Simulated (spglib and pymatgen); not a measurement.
Na3B5Pt9: orthorhombic, a = 5.5643 Å, b = 11.4459 Å, c = 15.1735 Å, α = 90.00°, β = 90.00°, γ = 90.00°.

Compute d for (3 0 -1) and (001) and their interplanar angle.

d(3 0 -1) = 1.841 Å, d(001) = 15.173 Å, angle between normals 97.0°; both lie in the zone [0 -1 0].

Give the spacings of the planes (332) and (221) and the angle between them.

d(332) = 1.629 Å, d(221) = 2.469 Å, angle between normals 3.0°; both lie in the zone [-1 1 0].

Compute d for (001) and (-1 -2 3) and their interplanar angle.

d(001) = 15.173 Å, d(-1 -2 3) = 3.132 Å, angle between normals 51.7°; both lie in the zone [2 -1 0].

The structure is the DFT-relaxed one (GGA, GGA+U or r2SCAN) of Materials Project entry mp-505055. By spglib and pymatgen, symprec 0.01 Å.
